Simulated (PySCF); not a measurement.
Gas-phase reaction: 2 SbH₃ + 3 C₄H₆ (butadiene) → Sb₂ + 4 C₃H₆ (propylene)

Computed with PySCF and rigid-rotor harmonic-oscillator thermochemistry at 1 bar. † marks an energy on the PBE0/def2-TZVP geometry and frequencies. All species are closed-shell singlets. B3LYP is the form with VWN-RPA correlation. Sb: scalar-relativistic def2 core potential, no spin-orbit coupling.

B3LYP/def2-TZVP† gives ΔH°(298 K) = -249 kJ.

Task: What do M06-2X/def2-TZVP†, PBE0/def2-QZVP†, LDA/def2-TZVP† give?

Result: M06-2X/def2-TZVP†: -257 kJ; PBE0/def2-QZVP†: -268 kJ; LDA/def2-TZVP†: -246 kJ. For scale, ΔH°(298 K) is -249 kJ at this level, -237 kJ at ωB97M-V/def2-TZVP†, and runs from -337 to -232 kJ over the 17 levels computed.
